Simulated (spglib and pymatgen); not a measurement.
An unreduced description of a crystal follows.

```xyz
6
Lattice="0.0000 5.4543 -7.6656 2.6933 -2.7271 3.8328 5.3866 0.0000 -7.6656" Properties=species:S:1:pos:R:3 pbc="T T T"
Ce     6.5587     0.5394    -6.7612
Ce     1.1721     3.2666    -4.8157
Pt     2.5188     3.2666    -7.7049
Pt     2.5188     0.5394    -3.8721
Rh     6.5587     1.9030    -9.6213
Rh     3.8654     1.9030    -5.7885
```

Question: What is the symmetry of this crystal? Give space group, standard cell and sites.

Answer: Orthorhombic, point group mmm, Pearson symbol oI12; the primitive cell holds 6 atoms. Sites, in one of the equivalent choices of origin:

Space group Imma (No. 74); a = 5.3866 Å, b = 5.4543 Å, c = 7.6656 Å, α = 90.00°, β = 90.00°, γ = 90.00°

```csv
atom,site,symmetry,x,y,z
Ce,4e,mm2,0.0000,0.7500,0.1269
Rh,4b,2/m..,0.0000,0.0000,0.5000
Pt,4c,.2/m.,0.2500,0.2500,0.2500
```

The structure is the DFT-relaxed one (GGA, GGA+U or r2SCAN) of Materials Project entry mp-1226551. Worked out with spglib and pymatgen to 0.01 Å.
